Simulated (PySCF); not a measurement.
Gas-phase reaction: 4 SiH4 + 3 H2SiO ⇌ 2 Si2H5 + 3 H3SiOH

Computed with PySCF and rigid-rotor harmonic-oscillator thermochemistry at 1 bar. † marks an energy on the PBE0/def2-TZVP geometry and frequencies; other levels use their own. 6-31G* has spherical d functions here. Open shells (unrestricted): Si2H5 (multiplicity 2); the rest are closed-shell singlets. H2SiO, Si2H5, H3SiOH: computed as isolated molecules; such fragments, hydroxides, amides, oligomers or adducts are transient or little studied in the gas.

PBE0/def2-QZVP† gives ΔH°(298 K) = -282 kJ.

Task: What do PBE/def2-TZVP†, HF/6-31G*, BLYP/def2-TZVP† give?

Result: PBE/def2-TZVP†: -212 kJ; HF/6-31G*: -307 kJ; BLYP/def2-TZVP†: -117 kJ. For scale, ΔH°(298 K) is -282 kJ at this level, -206 kJ at ωB97M-V/def2-TZVP†, and runs from -317 to 388 kJ over the 20 levels computed.
